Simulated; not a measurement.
AlF2, SMILES `[F][Al-][F]` (lower singlet) (charge -1, multiplicity 1). This singlet lies 1.94 eV below the relaxed triplet at the level frozen-core CCSD(T)/aug-cc-pVTZ // PBE0-D3(BJ)/def2-TZVPD.

These are frozen-core CCSD(T)/aug-cc-pVQZ // PBE0-D3(BJ)/def2-TZVPD run with values and carry that method's errors.

Input for the program:
```yaml
crystal:
  periodic: [false, false, false]
  atoms:
    - { symbol: F, position_ang: [1.341727, -0.357168, -0.000004] }
    - { symbol: Al, position_ang: [-0.002513, 0.723649, -0.000001] }
    - { symbol: F, position_ang: [-1.339213, -0.36648, 0.000005] }
basis:
  gaussian: { orbitals: aug-cc-pVQZ }
correlation:
  method: ccsd_t
total_charge: -1
```

Output:

```
Functional definition: HF
1520 factors; integrals over basis functions are off by at most 5.6e-4 eV
mean field evaluation 1: about -12001.5039 eV, gradient 1.1e1 eV
mean field evaluation 2: about -12001.5046 eV, gradient 1.1e1 eV
mean field evaluation 4: about -12001.9608 eV, gradient 8.5e-1 eV
mean field evaluation 8: about -12001.9661 eV, gradient 9.3e-4 eV
mean field evaluation 16: about -12001.9661 eV, gradient 4.8e-6 eV
mean field -12001.96605424 eV, -441.0641172685 hartree, gradient 4.8e-6 eV, S^2 0.000000; 0 other end points of the search recorded, 0 dependent functions left out; unrestricted orbitals would lower it
7 core orbitals not correlated
reference -12001.96605424 eV, -441.0641172685 hartree; 9, 9 occupied and 228, 228 virtual orbitals, 1520 factors
second order -17.81059653 eV of doubles, -0.00000000 eV of singles
cycle   1  -17.31334239 eV  change    5.0e-1 eV  update   1.0e-1
cycle   2  -17.70082607 eV  change   -3.9e-1 eV  update   3.9e-2
cycle   3  -17.81933758 eV  change   -1.2e-1 eV  update   2.0e-2
cycle   4  -17.79352662 eV  change    2.6e-2 eV  update   5.8e-3
cycle   5  -17.78573744 eV  change    7.8e-3 eV  update   2.6e-3
cycle   6  -17.78864840 eV  change   -2.9e-3 eV  update   1.2e-3
cycle   7  -17.78888507 eV  change   -2.4e-4 eV  update   4.2e-4
cycle   8  -17.78854265 eV  change    3.4e-4 eV  update   1.8e-4
cycle   9  -17.78851161 eV  change    3.1e-5 eV  update   6.6e-5
cycle  10  -17.78860221 eV  change   -9.1e-5 eV  update   2.4e-5
cycle  11  -17.78855704 eV  change    4.5e-5 eV  update   1.0e-5
cycle  12  -17.78855470 eV  change    2.3e-6 eV  update   3.1e-6
perturbative correction -0.61142119 eV, -0.0224693144 hartree
Total energy: -12020.36603013 eV, -441.7403039106 hartree
```
